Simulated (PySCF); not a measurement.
Gas-phase reaction: 2 TiCl₄.NH₃ + N → 2 TiCl₄ + 3 NH₂

Method: PySCF energies plus ideal-gas RRHO corrections (1 bar). † marks an energy on the PBE0/def2-TZVP geometry and frequencies; other levels use their own. MP2 freezes the core. 6-31G* has spherical d functions here. Open shells (unrestricted): N (multiplicity 4), NH₂ (multiplicity 2); the rest are closed-shell singlets. Adducts (TiCl₄.NH₃) have no counterpoise correction, and HF, PBE, BLYP, B3LYP and PBE0 lack dispersion. TiCl₄.NH₃: computed as isolated molecules; such fragments, hydroxides, amides, oligomers or adducts are transient or little studied in the gas. MP2 isn't extrapolated to the basis-set limit.

MP2/def2-SVP† gives ΔH°(298 K) = 385 kJ.

Problem. What do HF/6-31G*, ωB97X-V/def2-TZVP†, LDA/def2-TZVP† give?

Solution. HF/6-31G*: 355 kJ; ωB97X-V/def2-TZVP†: 294 kJ; LDA/def2-TZVP†: 373 kJ. For scale, ΔH°(298 K) is 385 kJ at this level, 309 kJ at ωB97M-V/def2-TZVP†, and runs from 192 to 385 kJ over the 19 levels computed.
